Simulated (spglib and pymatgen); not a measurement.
**TmAl in Pbcm**

Space group Pbcm (No. 57); a = 5.751 Å, b = 11.236 Å, c = 5.532 Å, α = 90.00°, β = 90.00°, γ = 90.00°

```tsv
atom	site	symmetry	x	y	z
Tm	4d	..m	0.1606	0.0164	0.2500
Tm	4d	..m	0.3983	0.3314	0.2500
Al	4c	2..	0.0693	0.7500	0.0000
Al	4d	..m	0.6591	0.0972	0.2500
```

Problem. List all atoms of the conventional cell.

Solution. 16 atoms, in fractional coordinates:

| atom | x | y | z |
|---|---|---|---|
| Tm | 0.1606 | 0.0164 | 0.2500 |
| Tm | 0.1606 | 0.4836 | 0.7500 |
| Tm | 0.8394 | 0.5164 | 0.2500 |
| Tm | 0.8394 | 0.9836 | 0.7500 |
| Tm | 0.3983 | 0.1686 | 0.7500 |
| Tm | 0.3983 | 0.3314 | 0.2500 |
| Tm | 0.6017 | 0.6686 | 0.7500 |
| Tm | 0.6017 | 0.8314 | 0.2500 |
| Al | 0.0693 | 0.7500 | 0.0000 |
| Al | 0.0693 | 0.7500 | 0.5000 |
| Al | 0.9307 | 0.2500 | 0.0000 |
| Al | 0.9307 | 0.2500 | 0.5000 |
| Al | 0.3409 | 0.5972 | 0.2500 |
| Al | 0.3409 | 0.9028 | 0.7500 |
| Al | 0.6591 | 0.0972 | 0.2500 |
| Al | 0.6591 | 0.4028 | 0.7500 |

The structure is the DFT-relaxed one (GGA, GGA+U or r2SCAN) of Materials Project entry mp-16721. Analysis: spglib and pymatgen, 0.01 Å.
